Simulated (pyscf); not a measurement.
Thermochemistry of product channels of oxygen (O=O) [triplet] + ethyl (•H₂C–CH₃) on the doublet surface, in eV, from ωB97M-D3(BJ)/def2-TZVP energies (ideal gas, 1 atm, RRHO with modes under 100 cm⁻¹ raised to 100, one conformer, R ln 2 for rigid chiral ones). Optimised with ωB97X-D3(BJ)/def2-SVP in PySCF.

| products | ΔE | ΔH(298 K) | ΔG(900 K) | ΔG(1200 K) |
|---|---|---|---|---|
| H₃C–CH₂–O–O• | ___ | -1.45 | +0.12 | ___ |
| •O–OH + :HC–CH₃ [triplet] | ___ | +2.58 | +2.42 | +2.37 |
| •O–OH + ethylene (H₂C=CH₂) | -0.55 | -0.50 | -0.34 | -0.28 |
| methoxy (H₃C–O•) + formaldehyde (H₂C=O) | -2.12 | -2.12 | -2.04 | -1.99 |
| •H₂C–CH₂–O–OH | -0.68 | -0.57 | +0.78 | +1.21 |
| H₂C=CH–O–OH + H atom (H•) | +0.84 | +0.76 | +1.21 | +1.33 |
| H₂C=CH–O–O• + hydrogen (H₂) | +0.11 | -0.02 | +0.39 | +0.50 |

Question: Complete the blanks.

Answer: 
- H₃C–CH₂–O–O•, ΔE: -1.63
- H₃C–CH₂–O–O•, ΔG(1200 K): +0.64
- •O–OH + :HC–CH₃ [triplet], ΔE: +2.62

The channel to H₃C–CH₂–O–O• turns unfavourable between 298 and 1200 K (ΔG from -0.93 eV to +0.64 eV). The channel to •H₂C–CH₂–O–OH turns unfavourable between 298 and 1200 K (ΔG from -0.11 eV to +1.21 eV).

These are energies of the channels, which say nothing of barriers. H₃C–CH₂–O–O• lies 1.88 eV over its isomer H₃C–CH(O•)–OH, and others may lie lower still (electronic energy, ωB97M-D3(BJ)). H₃C–O• lies 0.30 eV over its isomer •H₂C–OH, and others may lie lower still (electronic energy, ωB97M-D3(BJ)). The orbital near-degeneracy of the XH₃O or XH₃S radical is left out.
